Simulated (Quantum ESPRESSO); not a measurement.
```
Cs3ScBr6
1.0
    0.00000     6.07706     6.07706
    6.07706     0.00000     6.07706
    6.07706     6.07706     0.00000
Cs Sc Br
3 1 6
Direct
  0.75000   0.75000   0.75000
  0.25000   0.25000   0.25000
  0.50000   0.50000   0.50000
  0.00000   0.00000   0.00000
  0.78084   0.21916   0.21916
  0.21916   0.78084   0.78084
  0.21916   0.78084   0.21916
  0.78084   0.21916   0.78084
  0.21916   0.21916   0.78084
  0.78084   0.78084   0.21916
```
Geometry: a computed entry of the Materials Project; it was not checked against measured cells. It is Cs3ScBr6 in Fm-3m; whether this form has been observed was not checked. Stability against distortions was not tested. The run has no spin polarisation.

A lattice sum over point charges, one formal value an element (Cs +1, Sc +3, Br -1), with no Sternheimer factor, costs far less than a self-consistent run. Taken along the main axis of each site's self-consistent tensor, it gives:

```json
[
 {"site": "Br (atoms 5, 6, 7, 8, 9, 10)", "V along that axis, point charges (a.u.)": "0.040"}
]
```

**Question.** How do the values of a PBE PAW density (pw.x of a modified build of Quantum ESPRESSO, JTH datasets) with the all-electron reconstruction of Petrilli and co-workers compare?

**Answer.** 
```
site  Vzz, PAW (a.u.)  PAW over point charges
----  ---------------  ----------------------
Br              1.133                      28
```
  Cores are frozen. Against all-electron runs on small test molecules, this scheme's |Vzz| missed by −5 % on Br.
